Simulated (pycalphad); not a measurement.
**Phase fractions of W-22.47Al (wt.%)**

Source of the numbers: pycalphad with the COST 507 light-alloy database (1999); pressure 1 atm. The database dates from 1999; later assessments differ in places, in temperatures and in the compounds included. Phase fractions are per mole of atoms. Kinetics are ignored, which matters at the lower temperatures.

| T (K) | liquid | bcc | AL2W | AL7W3 | AL4W |
|---|---|---|---|---|---|
| 2650 | 1.000 | - | - | - | - |
| 2550 | 0.985 | 0.015 | - | - | - |
| 2450 | 0.959 | 0.041 | - | - | - |
| 2350 | 0.936 | 0.064 | - | - | - |
| 2250 | 0.916 | 0.084 | - | - | - |
| 2150 | 0.897 | 0.103 | - | - | - |
| 2050 | 0.879 | 0.121 | - | - | - |
| 1950 | 0.862 | 0.138 | - | - | - |
| 1850 | - | 0.005 | 0.995 | - | - |
| 1750 | - | 0.005 | 0.995 | - | - |
| 1650 | - | 0.005 | 0.995 | - | - |
| 1550 | - | 0.211 | - | - | 0.789 |
| 1450 | - | 0.206 | - | - | 0.794 |
| 1350 | - | 0.201 | - | - | 0.799 |
| 1250 | - | 0.197 | - | - | 0.803 |
| 1150 | - | 0.193 | - | - | 0.807 |
| 1050 | - | 0.190 | - | - | 0.810 |
| 950 | - | 0.187 | - | - | 0.813 |
| 850 | - | 0.184 | - | - | 0.816 |
| 750 | - | 0.181 | - | - | 0.819 |
| 650 | - | 0.179 | - | - | 0.821 |
| 550 | - | 0.176 | - | - | 0.824 |

Database names, with the compositions (at.%) that they take in these runs: AL2W: Al 67 W 33; AL7W3: Al 70 W 30; AL4W: Al 80 W 20.
